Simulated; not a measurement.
# AsPb2 (built on the sites of a database entry of Sr2N): phonons and vibrational spectra, part 2 of 2

Aim: the phonons of AsPb2 (built on the sites of a database entry of Sr2N) at a cell relaxed beforehand at this level. After the zone centre comes a 3×3×3 q mesh on a 12×12×12 k mesh.

DFT PBEsol, scalar-relativistic, plane waves, PAW.

So far. Step 2 (Modes at Γ): Before it was imposed, the acoustic sum rule was missed by 6.4e-5 eV/Å². Small misses are needed for a sound result but don't prove that mesh and cutoff are converged. The lowest optical mode is real, 62.6 cm⁻¹.

The structure was built from a prototype and need not be the compound's stable phase.

**3. Response at finite wavevector**

Stability and thermal properties need the whole zone. Linear response on a 3×3×3 q mesh gives force constants as far as a supercell of that size would.

input.yaml reads:

```yaml
crystal:
  lattice:
    - [2.0251423952, 1.169218337, 6.0244480861]
    - [-2.0251423952, 1.169218337, 6.0244480861]
    - [0.0, -2.338431184, 6.0244491516]
  atoms:
    - { symbol: Pb, position: [0.2370772805, 0.2370772805, 0.2370772805] }
    - { symbol: Pb, position: [0.7629227195, 0.7629227195, 0.7629227195] }
    - { symbol: As, position: [0.0, 0.0, 0.0] }
kpoints:
  mp_grid: { grid: [12, 12, 12] }
hamiltonian:
  xc: pbesol
scf:
  occupations: { method: methfessel_paxton, width: 0.2 }
output:
  eigenvalues: true
phonons:
  method: dfpt
  qmesh: [3, 3, 3]
  temperatures: { t_max: 1000, t_step: 50 }
  qpath:
    path:
      - [[0.0, 0.0, 0.0], [0.5, 0.5, 0.5], [0.80822233, 0.19177767, 0.5]]
      - [[0.5, -0.19177767, 0.19177767], [0.5, 0.0, 0.0], [0.0, 0.0, 0.0], [0.34588883, -0.34588883, 0.0]]
      - [[0.65411117, 0.0, 0.34588883], [0.5, 0.0, 0.5], [0.0, 0.0, 0.0]]
    npoints: 10
```

Run with:

```
$ dft run input.yaml --threads 4 --pin off --max-ram 14336MiB --backend cpu --events-out ev --progress --plain --runs-dir out
```

Numbers of over 12 decimals in the logs are rounded to 6 here.

Output:

```text
[...]
Crystal: 3 atoms, lattice volume = 85.589 Å³
Basis set: ecut = 420 eV, 1677 PW (Γ), exchange–correlation on 90×90×90 points (8 copies of the dense FFT grid, shifted against one another)
Bands: 26, of which v1, the nominal top of the filled ones, is band 22 counted from 1 (21 counted from 0)
Symmetry: 12 space group operations
k-points: 189 of 1728
[...]
SCF iter   1: F=—  HF=-28322.767126 eV  |F-HF|=—  |Δ(HF+E_count)|=         —  Δρ=2.54e-3  dr2=1.29e-2  ethr=1.77e-3  ⟨swp⟩=6.0  Hψ=20828  notcnv=0
[...]
SCF iter  12: F=-28322.761356 eV  HF=-28322.761356 eV  |F-HF|=3.64e-12  |Δ(HF+E_count)|=  1.82e-11  S|Δr|=    0.00e0  Δρ=2.96e-8  dr2=7.20e-13  ethr=1.00e-12  ⟨swp⟩=6.9  Hψ=23009  notcnv=0
[...]
SCF 1 converged in 12 iterations: F = -28322.761356 eV  dr2 = 7.20e-13
[...]
phonons: the bands overlap, so this run is a metal and interpolates without the dipole-dipole term. If the crystal is really an insulator or semiconductor, its LO-TO splitting is missing
NSCF: frozen V_eff on 189 k-points
WARN: eigensolver did not converge in 3 slots of this pass, the one above among them; of largest residual over every band (k=181): 1 band(s) unlocked (lowest unlocked band 25, counted from 0; max residual 1.37e-5 eV among the unlocked bands, 1.37e-5 eV over every band); of lowest unlocked band (k=2): band 25
[...]
DFPT response loops at q = (0, 0, 0) (fractional): preconditioner auto → Kerker (q_TF=auto, 2.433 Å⁻¹) (partly filled bands, converged f_vac=0.000); β = 1.00, the filter's whole step (`scf.mixing.beta` (0.50) is not read by the response loops under this deck's `scf.mixing.preconditioner`; to damp them name `kerker` or `kerker_dos`, under which they read `scf.mixing.beta`, and type it under 1.00, their step now; both keys bind the ground state too); Broyden in place of MSR1
[...]
SCF converged after 12 iterations
[...]
Free energy (F): -28322.761356 eV
[...]
Internal energy: -28322.760522 eV  (E = F + TS)
E sigma→0 (E₀):  -28322.761147 eV
Entropy (-TS):   -0.000834 eV (-0.278 meV/atom)
Fermi energy:    9.996594 eV
[...]
--- Band table (eV; the first three rows and the last of 189) ---
  k-point 0: bands = [... 18 lower, 9.5483, 9.5483, 10.2043, 10.6897, 12.0990, 12.0990, 14.8561, 14.8561]
  k-point 1: bands = [... 18 lower, 8.6021, 9.4091, 10.0793, 11.0314, 12.0686, 12.5454, 14.2685, 14.8552]
  k-point 2: bands = [... 18 lower, 7.5127, 9.0440, 9.0882, 11.5814, 11.8689, 12.8892, 13.7782, 15.0244]
  k-point 188: bands = [... 18 lower, 8.2357, 9.3953, 9.3953, 12.9917, 12.9917, 13.0106, 13.1477, 13.9295]
--- Phonons (Γ-DFPT): 4 representative perturbations + reference (Σ response iterations 12) ---
  ASR residual: 5.296e-5 → 0.000e0 eV/Å²; symmetrization residual: 6.998e-5 eV/Å²
  ASR residual per site (eV/Å²): 5.30e-5 5.30e-5 1.94e-5
  Γ frequencies (cm⁻¹): 0.00 0.00 0.00 62.65 62.65 99.23 112.57 112.57 122.31
--- Phonons (arbitrary-q DFPT): 6 irreducible q on the 3×3×3 mesh ---
  q = [0.0000, 0.0000, 0.0000] (star 1, of the zone-centre solve; hermiticity 1.51e-5, symmetrization 7.57e-6): -0.00 0.00 0.00 62.65 62.65 99.23 112.57 112.57 122.31
  q = [0.0000, 0.0000, 0.3333] (star 6, 6 solved perturbations on 936 of 1728 k-point pairs; hermiticity 5.57e-6, symmetrization 2.30e-11): 17.26 34.39 38.52 62.85 63.43 75.32 124.92 125.46 146.50
  q = [0.0000, 0.3333, 0.3333] (star 6, 4 solved perturbations in 5328 linear systems a pass and spin channel, the states on 1728 of 1728 k-point pairs; hermiticity 4.58e-4, symmetrization 2.29e-4): 24.59 29.69 49.10 57.54 61.36 79.44 127.14 127.75 146.23
[...]
sum rule: each row above includes the acoustic sum rule's correction from the zone centre's row sums; it moved no ω² by more than (0.27 cm⁻¹)²
  mesh force constants: q→R imaginary residual 1.21e-16; ASR residual 5.296e-5 → 0.000e0 eV/Å²; symmetrization residual 5.329e-15 eV/Å²
  interpolated dispersion: 73 rows × 9 modes
  density of states and harmonic sums: on the 18×18×18 q-mesh, interpolated from the force constants of a 3×3×3 supercell (no non-analytic term)
  largest difference from the sums on the solved wave vectors: F 8.42e-3 eV, S 1.00e-5 and C_V 1.60e-6 eV/K
  zero-point energy: 0.042585 eV/cell   skipped modes (ω ≤ 0): 55, of them read as no rigid motion or as one in doubt: 52 (9.208e-2 modes/cell left out, lowest -17.46 cm⁻¹)   left out of the sums: 1.03e-2 of the cell's modes: C_V's classical limit lies that fraction below 3 k_B per atom; for a crystal, a wire or a layer, F and S can be off by more, and a phonons.interpolated_qmesh denser along its periods is the remedy for the sampling
```

Elapsed: 23 min, on 4 threads of Intel Xeon 6975P-C (Granite Rapids), shared host; peak memory 8.4 GiB; 89 min of CPU time.

Numbers from this step:

```
sum-rule residual before enforcement                    : 5.30e-5 eV/Å²
lowest frequency on the path                            : -17.46 cm⁻¹
highest frequency on the path or at a solved wavevector : 155.1 cm⁻¹
lowest mode on the q mesh (acoustic modes at Γ apart)   : 12.77 cm⁻¹
```

Frequencies (cm⁻¹) solved at each irreducible wavevector; negative means imaginary. Frequencies by wavevector, by row:

```csv
q in reciprocal lattice units,star,mode 1,mode 2,mode 3,mode 4,mode 5,mode 6,mode 7,mode 8,mode 9
0 0 0,1,0,0,0,62.6,62.6,99.2,112.6,112.6,122.3
0 0 0.3333,6,17.3,34.4,38.5,62.9,63.4,75.3,124.9,125.5,146.5
0 0.3333 0.3333,6,24.6,29.7,49.1,57.5,61.4,79.4,127.1,127.8,146.2
0 0.3333 -0.3333,6,16.3,41.7,45.5,61.7,62.5,73.1,127,143.6,145.3
0.3333 0.3333 0.3333,2,22.2,22.2,43.4,57.5,57.5,89.3,119.1,119.8,119.8
0.3333 0.3333 -0.3333,6,12.8,23.9,32.1,57.5,70.2,81,119.2,125.2,147.1
```

Interpolated from a 3×3×3 q mesh. The phonon branches at the labelled points (cm⁻¹):

| point | branch 1 | branch 2 | branch 3 | branch 4 | branch 5 | branch 6 | branch 7 | branch 8 | branch 9 |
| --- | --- | --- | --- | --- | --- | --- | --- | --- | --- |
| Γ | 0 | 0 | 0 | 63 | 63 | 99 | 113 | 113 | 122 |
| halfway | 18 | 18 | 35 | 59 | 59 | 92 | 118 | 118 | 120 |
| T | 26 | 26 | 50 | 55 | 55 | 86 | 118 | 122 | 122 |
| halfway | 18 | 18 | 37 | 54 | 70 | 81 | 118 | 126 | 140 |
| H2 | 12 | 37 | 51 | 57 | 65 | 75 | 127 | 141 | 147 |
| jump to H0 | 12 | 37 | 51 | 57 | 65 | 75 | 127 | 141 | 147 |
| halfway | 22 | 32 | 46 | 62 | 66 | 71 | 124 | 136 | 151 |
| L | 19 | 20 | 43 | 64 | 70 | 72 | 120 | 128 | 155 |
| halfway | 15 | 29 | 41 | 57 | 63 | 82 | 122 | 126 | 137 |
| Γ | 0 | 0 | 0 | 63 | 63 | 99 | 113 | 113 | 122 |
| halfway | 16 | 38 | 48 | 57 | 62 | 77 | 126 | 131 | 140 |
| S0 | 14 | 42 | 44 | 62 | 62 | 74 | 127 | 142 | 146 |
| jump to S2 | 14 | 42 | 44 | 62 | 62 | 74 | 127 | 142 | 146 |
| halfway | -14 | 38 | 49 | 60 | 60 | 81 | 128 | 133 | 152 |
| F | -18 | 38 | 55 | 57 | 59 | 84 | 128 | 129 | 154 |
| halfway | 22 | 27 | 49 | 57 | 59 | 82 | 125 | 125 | 138 |
| Γ | 0 | 0 | 0 | 63 | 63 | 99 | 113 | 113 | 122 |

The phonon branches as a text plot (rows in cm⁻¹; labels by their first letter):

```
    152 |             **  *******                  *******
    144 |           **  **       *           ******       **
    137 |         **   *  *       *        **  **  **       *
    130 |        *  *** ** *****  **      ****************** **
    123 |***************  *******************               *****
    116 |***********                ******                    ***
    108 |
    101 |*                            ***                       *
     94 | **                        **   *                    **
     87 |   ******                 *      *           ***    *
     80 |         ******         **        **      ***   ****
     72 |          **** *********            **  **
     65 |*      ***    *****************************      *    **
     58 | ********     ***       *****   ******** **************
     51 |    **   *********                 ******  **  *****
     44 |   *  **   **     *****  *        * *******         *
     36 |  *     ***   ****     ** *      * *       ******    *
     29 |     *****   *    *      * *      *              ***
     22 | * **  *** **    ******   * *   **  *****        * ****
     15 |  *       *    **      ******  ** **     *          ****
      8 |**         *  *            *** ***              *     **
      0 |*                            ***          *            *
     -7 |            **
    -14 |                                           *****
         Γ    T        H|H    L        Γ         S|S   F        Γ
```

Tetrahedra on a 18×18×18 mesh, mean over bins of 2 cm-1. Interpolated from a 3×3×3 q mesh. The phonon density of states by wavenumber; read off at these points:

wavenumber (cm⁻¹), phonon density of states (1/cm⁻¹/cell) and a bar:
```
    -17.0      0.001 
    -11.0      0.006 #
     -5.0      0.005 #
      1.0      0.006 #
      7.0      0.012 #
     13.0      0.030 ####
     19.0      0.091 ###########
     21.0      0.121 ###############
     25.0      0.068 #########
     31.0      0.064 ########
     37.0      0.097 ############
     43.0      0.060 ########
     49.0      0.048 ######
     55.0      0.080 ##########
     61.0      0.197 #########################
     67.0      0.072 #########
     69.0      0.099 ############
     71.0      0.087 ###########
     77.0      0.059 #######
     83.0      0.050 ######
     89.0      0.011 #
     95.0      0.004 #
    101.0      0.000 
    107.0      0.000 
    113.0      0.002 
    119.0      0.074 #########
    125.0      0.161 ####################
    127.0      0.238 ##############################
    131.0      0.070 #########
    137.0      0.041 #####
    143.0      0.030 ####
    149.0      0.093 ############
    155.0      0.008 #
```

The partial phonon density of states has structure finer than the step of the table below, so its rows give means over 5 cm⁻¹, whole bins alone (the curve runs from -27 to 170 cm⁻¹). Peaks (cm⁻¹: height): As 126.2: 0.150, 149.7: 0.0652; Pb 21.2: 0.0871, 37.2: 0.0774, 60.7: 0.167, 126.2: 0.0270.

Phonopy on the run's constants, 17x17x17 mesh, Gaussian sigma 2.0 cm-1. Interpolated from a 3×3×3 q mesh. Partial phonon density of states against wavenumber; means over each step; values in 1/cm⁻¹/cell:

| wavenumber (cm⁻¹) | As | Pb |
| --- | --- | --- |
| -20 | 9.2e-5 | 5.1e-4 |
| -15 | 6.9e-4 | 0.00372 |
| -10 | 0.00110 | 0.00578 |
| -5 | 8.2e-4 | 0.00420 |
| 0 | 4.4e-4 | 0.00224 |
| 5 | 0.00142 | 0.00746 |
| 10 | 0.00338 | 0.0181 |
| 15 | 0.00736 | 0.0418 |
| 20 | 0.0131 | 0.0796 |
| 25 | 0.0106 | 0.0669 |
| 30 | 0.00902 | 0.0601 |
| 35 | 0.0104 | 0.0741 |
| 40 | 0.00914 | 0.0685 |
| 45 | 0.00542 | 0.0490 |
| 50 | 0.00316 | 0.0393 |
| 55 | 0.00104 | 0.0826 |
| 60 | 0.00112 | 0.154 |
| 65 | 0.00120 | 0.106 |
| 70 | 7.8e-4 | 0.0815 |
| 75 | 4.6e-4 | 0.0598 |
| 80 | 5.3e-4 | 0.0643 |
| 85 | 3.4e-4 | 0.0332 |
| 90 | 1.6e-4 | 0.0103 |
| 95 | 6.6e-5 | 0.00424 |
| 100 | 1.1e-5 | 8.4e-4 |
| 105 | 2.2e-6 | 1.4e-5 |
| 110 | 7.7e-4 | 1.4e-4 |
| 115 | 0.0168 | 0.00305 |
| 120 | 0.0728 | 0.0134 |
| 125 | 0.135 | 0.0244 |
| 130 | 0.0969 | 0.0163 |
| 135 | 0.0423 | 0.00631 |
| 140 | 0.0315 | 0.00432 |
| 145 | 0.0409 | 0.00497 |
| 150 | 0.0595 | 0.00666 |
| 155 | 0.0215 | 0.00229 |
| 160 | 6.8e-4 | 7.1e-5 |
| 165 | 0 | 0 |

Symmetry leaves 6 wavevectors to solve. The lowest mode among them, the acoustic zeros apart, lies at q = (0.333, 0.333, -0.333) and is real, 12.8 cm⁻¹. Between them the interpolated path dips to 17i cm⁻¹.

**4. Another isotope**

An isotope changes the mass and not the force constants, so no new electronic calculation is needed; the shifts show which modes move this element.

The same force constants with the mass of Pb changed from 207.200 to 203.973 u (phonopy, no LO-TO term). Both lists are sorted by frequency; levels can cross, so a row need not hold one and the same mode. Modes under 3 cm⁻¹ are left out. Isotope shifts, by row:

| q | rank | natural mass (cm⁻¹) | changed mass (cm⁻¹) |
| --- | --- | --- | --- |
| 0 0 0 | 4 | 62.65 | 63.15 |
| 0 0 0 | 5 | 62.65 | 63.15 |
| 0 0 0 | 6 | 99.23 | 100 |
| 0 0 0 | 7 | 112.6 | 112.7 |
| 0 0 0 | 8 | 112.6 | 112.7 |
| 0 0 0 | 9 | 122.3 | 122.5 |
| 0 0 0.3333 | 1 | 17.26 | 17.38 |
| 0 0 0.3333 | 2 | 34.39 | 34.63 |
| 0 0 0.3333 | 3 | 38.52 | 38.77 |
| 0 0 0.3333 | 4 | 62.85 | 63.34 |
| 0 0 0.3333 | 5 | 63.43 | 63.92 |
| 0 0 0.3333 | 6 | 75.32 | 75.91 |
| 0 0 0.3333 | 7 | 124.9 | 125.1 |
| 0 0 0.3333 | 8 | 125.5 | 125.6 |
| 0 0 0.3333 | 9 | 146.5 | 146.6 |
| 0 0.3333 0.3333 | 1 | 24.59 | 24.75 |
| 0 0.3333 0.3333 | 2 | 29.69 | 29.89 |
| 0 0.3333 0.3333 | 3 | 49.1 | 49.46 |
| 0 0.3333 0.3333 | 4 | 57.54 | 57.99 |
| 0 0.3333 0.3333 | 5 | 61.36 | 61.82 |
| 0 0.3333 0.3333 | 6 | 79.44 | 80.06 |
| 0 0.3333 0.3333 | 7 | 127.1 | 127.3 |
| 0 0.3333 0.3333 | 8 | 127.8 | 127.9 |
| 0 0.3333 0.3333 | 9 | 146.2 | 146.4 |
| 0 0.3333 -0.3333 | 1 | 16.26 | 16.37 |
| 0 0.3333 -0.3333 | 2 | 41.73 | 42.03 |
| 0 0.3333 -0.3333 | 3 | 45.51 | 45.83 |
| 0 0.3333 -0.3333 | 4 | 61.73 | 62.21 |
| 0 0.3333 -0.3333 | 5 | 62.48 | 62.96 |
| 0 0.3333 -0.3333 | 6 | 73.06 | 73.63 |
| 0 0.3333 -0.3333 | 7 | 127 | 127.2 |
| 0 0.3333 -0.3333 | 8 | 143.6 | 143.7 |
| 0 0.3333 -0.3333 | 9 | 145.3 | 145.4 |

A mode of this element alone would shift by +0.79 %. The highest zone-centre frequency without the field goes from 122.3 to 122.5 cm⁻¹ (+0.1 %). The product of the frequency ratios over all optical modes at Γ is 1.028; the product rule, (m/m′)^(3k/2) (M′/M)^(3/2) with k = 2 such atoms and M the mass of the cell, gives 1.028.

**5. Summary of results**

```json
{
 "space group (within 0.01 Å)": "R-3m",
 "volume per atom": "28.5 Å³",
 "electronic character": "no gap on this mesh",
 "highest optical mode at the zone centre (no LO-TO term)": "122 cm⁻¹",
 "lowest optical zone-centre mode": "62.6 cm⁻¹",
 "lowest mode on the q mesh (acoustic modes at Γ apart)": "12.8 cm⁻¹",
 "highest frequency on the path or at a solved wavevector": "155 cm⁻¹",
 "imaginary modes on the 3×3×3 q mesh": "none"
}
```

What this shows: No mode is imaginary at the 6 irreducible wavevectors solved, but between them the interpolated path dips to 17.5i cm⁻¹, so stability is not settled. The optical modes at Γ span 63 to 122 cm⁻¹. The highest mode in this list at Γ, 122.3 cm⁻¹, is mostly motion of As (85 % of the kinetic energy). The interpolated path dips to 17i cm⁻¹ between the solved wavevectors, which may come from the interpolation; a denser q mesh would tell. With no gap, or one that is small against the smearing, the frequencies hang on the k mesh and the smearing, most of all near Kohn anomalies. The phonon runs are without spin polarisation, although the cell has an odd electron count. Spin-orbit coupling is left out, which can matter for the heavy elements here. A phonon run warned that its eigensolver left some bands unconverged in a pass. The starting cell was built on a prototype and not taken from a measurement, so the phase need not exist. These are harmonic frequencies at zero temperature: anharmonic shifts, linewidths and thermal expansion are left out.

[Logs are printed without paths, hosts, clocks, repeated set-up lines and the standing remarks that a program may print on its own settings, such as how far it seeks lower states.]

[Hosts, paths, dates, database ids (printed as entryN), source tags and the programs' standing remarks are cut or masked in the printed files.]
